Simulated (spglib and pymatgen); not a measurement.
## BaMgVF7 in P2₁/c

Space group P2₁/c (No. 14); a = 5.661 Å, b = 10.030 Å, c = 9.728 Å, α = γ = 90.00°, β = 92.97°

```csv
atom,site,symmetry,x,y,z
Ba,4e,1,0.7355,0.1792,0.0012
Mg,4e,1,0.3063,0.3959,0.1895
V,4e,1,0.1933,0.1121,0.3120
F,4e,1,0.1153,0.5518,0.1254
F,4e,1,0.6280,0.4476,0.1305
F,4e,1,0.4747,0.2130,0.2508
F,4e,1,0.1119,0.0423,0.1318
F,4e,1,0.2576,0.1894,0.4991
F,4e,1,0.0266,0.2820,0.2504
F,4e,1,0.3863,0.4583,0.3735
```

Problem. Decompose the zone-centre vibrations into irreducible representations and say which are IR or Raman active.

Solution. Point group 2/m, 40 atoms in the primitive cell, 120 modes. Γ = 30Ag + 30Bg + 30Au + 30Bu. Acoustic: Au + 2Bu. IR active: 29Au + 28Bu. Raman active: 30Ag + 30Bg. Silent: none. (Labels as in phonopy's character tables, standard setting.)

Structure: Materials Project mp-1047850, relaxed with DFT. Analysis: spglib and pymatgen, 0.01 Å.
